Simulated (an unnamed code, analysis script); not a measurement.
Records of electronic-structure calculations.

**MnPd: energy against the total moment**

Symmetry: P4/mmm, No. 123, tetragonal system. Conventional cell: a = 2.877 Å, b = 2.877 Å, c = 3.585 Å, α = 90.00°, β = 90.00°, γ = 90.00°. Nearest to Mn lie 8 Pd at 2.71 Å and 4 Mn at 2.88 Å. Nearest to Pd lie 8 Mn at 2.71 Å and 4 Pd at 2.88 Å. Farther neighbours are not listed.

```
Mn Pd
1.0
     2.87700    0.00000    0.00000
     0.00000    2.87700    0.00000
     0.00000    0.00000    3.58500
Mn Pd
1 1
Direct
  0.00000 0.00000 0.00000
  0.50000 0.50000 0.50000
```

```
method                                             : PBEsol, PAW set soft_1 (files made for PBE); collinear runs at fixed total moment and in a field on the spins (and 4 further levels or steps)
program                                            : the unnamed code and analysis script 1
settings of one run                                : cutoff 420 eV, 13×13×11 k-mesh, Fermi-Dirac occupations, smearing width 0.05 eV
notes                                              : Among the fixed moments, E(M) falls 1237 meV below the state without spin and is lowest near 4.444 μB on this grid. In doubt: the program’s search for lower states was switched off, so a lower magnetic state than those reached may exist.
state of the free run                              : ferromagnetic
net moment of the free run                         : 4.34 μB
energy of the free run from the state without spin : -1242 meV a cell
lowest of the fixed moments tried                  : M = 4.444 μB, -1237 meV
dM/dB between 0 and 300 T                          : 0.0566 μB a cell per 1000 T
```

At this level the system is magnetic: the free run keeps 3.87 μB on the largest site. No other order was typed. The free run, at 4.34 μB, lies 1242 meV under the state without spin and so below every fixed moment tried: the minimum falls between two of them.

Measured cost of this study's runs, whether or not they are used above (unnamed code, MnPd, 2 atoms, cutoff 420 eV), on shared hosts:

| run | level | k-mesh | hardware | runs | wall time |
| --- | --- | --- | --- | --- | --- |
| SCF | PBEsol, spin-polarised | 12×12×10 | 1 thread of Intel Xeon at 2.50GHz (Skylake/Cascade Lake) | 1 | 44 s |
| SCF, from a saved state | PBEsol, spin-polarised | 13×13×11 | 2 threads of Intel Xeon at 2.50GHz (Skylake/Cascade Lake) | 1 | 17 s |
| SCF | PBEsol | 13×13×11 | 1 thread of Intel Xeon at 2.50GHz (Skylake/Cascade Lake) | 2 | 18 to 31 s each |
| SCF | PBEsol, spin-polarised | 13×13×11 | 1 thread of Intel Xeon at 2.50GHz (Skylake/Cascade Lake) | 13 | 26 to 59 s each |

Each time is that of one step. Some steps read the files of earlier runs, which need not all be listed here.

[Logs and program files are shortened in this print: banners, set-up blocks, solver, clock and traceback lines can be left out without a mark of their own.]

[Logs are printed without paths, hosts, clocks, repeated set-up lines and the standing remarks that a program may print on its own settings, such as how far it seeks lower states.]

[Hosts, paths, dates, database ids (printed as entryN), source tags and the programs' standing remarks are cut or masked in the printed files.]
